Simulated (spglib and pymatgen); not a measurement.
# Tb(GeRu)2 in I4/mmm

Space group I4/mmm (No. 139); a = b = 4.238 Å, c = 9.837 Å, α = β = γ = 90.00°

```
atom  site  symmetry       x       y       z
----  ----  --------  ------  ------  ------
Tb      2a     4/mmm  0.0000  0.0000  0.0000
Ge      4e       4mm  0.0000  0.0000  0.3691
Ru      4d      -4m2  0.0000  0.5000  0.2500
```

Problem. What layers does a cut along (101) meet, and what is the surface unit cell?

Solution. Surface mesh 4.238 Å × 5.760 Å, angle 111.6°, area 22.70 Å². The stacking repeats (up to a lateral shift) every 3.892 Å. Layers (atoms within 0.1 Å grouped), per mesh:

```json
[
 {"layer": "1", "height (Å)": "0.00", "atoms": "Ge", "gap to next (Å)": "0.46"},
 {"layer": "2", "height (Å)": "0.46", "atoms": "Ru", "gap to next (Å)": "0.97"},
 {"layer": "3", "height (Å)": "1.44", "atoms": "Tb", "gap to next (Å)": "0.97"},
 {"layer": "4", "height (Å)": "2.41", "atoms": "Ru", "gap to next (Å)": "0.46"},
 {"layer": "5", "height (Å)": "2.87", "atoms": "Ge", "gap to next (Å)": "1.02"}
]
```

The structure is the DFT-relaxed one (GGA, GGA+U or r2SCAN) of Materials Project entry mp-21079. By spglib and pymatgen, symprec 0.01 Å.
